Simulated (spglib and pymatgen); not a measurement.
```cif
data_Co4F24K4Rb8
_chemical_formula_sum 'K4 Rb8 Co4 F24'
_space_group_name_H-M_alt 'Fm-3m'
_space_group_IT_number 225
_space_group_name_Hall '-F 4 2 3'
_cell_length_a 8.65836
_cell_length_b 8.65836
_cell_length_c 8.65836
_cell_angle_alpha 90.000
_cell_angle_beta 90.000
_cell_angle_gamma 90.000
loop_
_atom_site_label
_atom_site_type_symbol
_atom_site_symmetry_multiplicity
_atom_site_Wyckoff_symbol
_atom_site_fract_x
_atom_site_fract_y
_atom_site_fract_z
_atom_site_occupancy
K1 K 4 b 0.50000 0.50000 0.50000 1
Rb1 Rb 8 c 0.25000 0.25000 0.25000 1
Co1 Co 4 a 0.00000 0.00000 0.00000 1
F1 F 24 e 0.00000 0.00000 0.21328 1
```

Question: Treat the ions as point charges K +1, Rb +1, Co +3, F -1: what are the Madelung potentials and the lattice sum per formula unit?

Answer: Ewald energy -98.26 eV per KRb2CoF6 (-9481 kJ/mol). Potentials: K (4b) -11.04 V, Rb (8c) -8.84 V, Co (4a) -32.02 V, F (24e) 11.96 V (zero of potential: the cell average). This is the point-charge term alone, without repulsion, polarisation or covalency.

The structure is the DFT-relaxed one (GGA, GGA+U or r2SCAN) of Materials Project entry mp-560071. (spglib and pymatgen; tolerance 0.01 Å.)
